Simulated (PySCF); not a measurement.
Gas-phase reaction: 2 CH3SiH3 + 4 C ⇌ Si2H6 + C6H6

Energies from PySCF, thermal terms from the rigid-rotor harmonic-oscillator model, ideal gas at 1 bar. † marks an energy on the PBE0/def2-TZVP geometry and frequencies; other levels use their own. CCSD(T) freezes the core. 6-31G* has spherical d functions here. Open shells (unrestricted): C (multiplicity 3, electronic degeneracy 9); the rest are closed-shell singlets. Spin-orbit splitting is ignored; it lowers the true energy and changes the entropy of C. B3LYP is the form with VWN-RPA correlation. CCSD(T) isn't extrapolated to the basis-set limit. The harmonic model lacks anharmonicity and excited electronic states, which grow with temperature; levels with a mode under 35 cm⁻¹ are left out. Internal rotation in CH3SiH3, Si2H6 is treated as a harmonic vibration of one conformer, which makes the entropy rough.

ΔH° and ΔS° at 298 K: B3LYP/6-31G* -2648 kJ, -602 J/K; BLYP/def2-TZVP† -2643 kJ, -601 J/K; CCSD(T)/def2-SVP† -2571 kJ, -601 J/K; HF/def2-TZVP† -1890 kJ, -601 J/K.

Task: With the heat capacities included, give log10 K (1 bar) at 600, 800, 1600, 2000, 2500 K from B3LYP/6-31G*, BLYP/def2-TZVP†, CCSD(T)/def2-SVP†, HF/def2-TZVP†.

Result: 
```tsv
T (K)	B3LYP/6-31G*	BLYP/def2-TZVP†	CCSD(T)/def2-SVP†	HF/def2-TZVP†
600	198.7	198.3	192.0	132.7
800	140.8	140.5	135.8	91.4
1600	53.9	53.8	51.4	29.2
2000	36.6	36.5	34.6	16.8
2500	22.8	22.7	21.1	6.9
```
